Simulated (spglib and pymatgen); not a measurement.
LaAlSi structure problem

LaAlSi: tetragonal, a = 4.3338 Å, b = 4.3338 Å, c = 14.6483 Å, α = 90.00°, β = 90.00°, γ = 90.00°.

Task: Compute d for (1 3 -1) and (312) and their interplanar angle.

Result: d(1 3 -1) = 1.364 Å, d(312) = 1.347 Å, angle between normals 55.2°; both lie in the zone [7 -5 -8].

Task: Give the spacings of the planes (-1 2 0) and (-1 2 3) and the angle between them.

Result: d(-1 2 0) = 1.938 Å, d(-1 2 3) = 1.801 Å, angle between normals 21.6°; both lie in the zone [210].

Task: Compute d for (123) and (010) and their interplanar angle.

Result: d(123) = 1.801 Å, d(010) = 4.334 Å, angle between normals 33.8°; both lie in the zone [-3 0 1].

Coordinates from mp-1222884 of the Materials Project (computed, not measured). Worked out with spglib and pymatgen to 0.01 Å.
